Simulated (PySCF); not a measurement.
Gas-phase reaction: 2 SiH4 + O2 ⇌ 2 H3SiOH

Computed with PySCF and rigid-rotor harmonic-oscillator thermochemistry at 1 bar. † marks an energy on the PBE0/def2-TZVP geometry and frequencies. CCSD(T) freezes the core. Open shells (unrestricted): O2 (multiplicity 3); the rest are closed-shell singlets. B3LYP is the form with VWN-RPA correlation. H3SiOH: computed as isolated molecules; such fragments, hydroxides, amides, oligomers or adducts are transient or little studied in the gas. CCSD(T) isn't extrapolated to the basis-set limit; its ΔH°(298 K) is -525.9 kJ in def2-SVP and -608.1 kJ in def2-TZVPP. The harmonic model lacks anharmonicity and excited electronic states, which grow with temperature; levels with a mode under 35 cm⁻¹ are left out. Internal rotation in H3SiOH is treated as a harmonic vibration of one conformer, which makes the entropy rough.

ΔH° and ΔS° at 298 K: B3LYP/def2-TZVP† -569 kJ, -99 J/K; BLYP/def2-TZVP† -540 kJ, -99 J/K; CCSD(T)/def2-SVP† -526 kJ, -99 J/K.

Task: With the heat capacities included, give log10 K (1 bar) at 500, 600, 1000, 2000, 2500 K from B3LYP/def2-TZVP†, BLYP/def2-TZVP†, CCSD(T)/def2-SVP†.

Result: 
| T (K) | B3LYP/def2-TZVP† | BLYP/def2-TZVP† | CCSD(T)/def2-SVP† |
|---|---|---|---|
| 500 | 54.3 | 51.3 | 49.8 |
| 600 | 44.5 | 41.9 | 40.7 |
| 1000 | 24.7 | 23.2 | 22.5 |
| 2000 | 10.1 | 9.3 | 9.0 |
| 2500 | 7.2 | 6.6 | 6.3 |
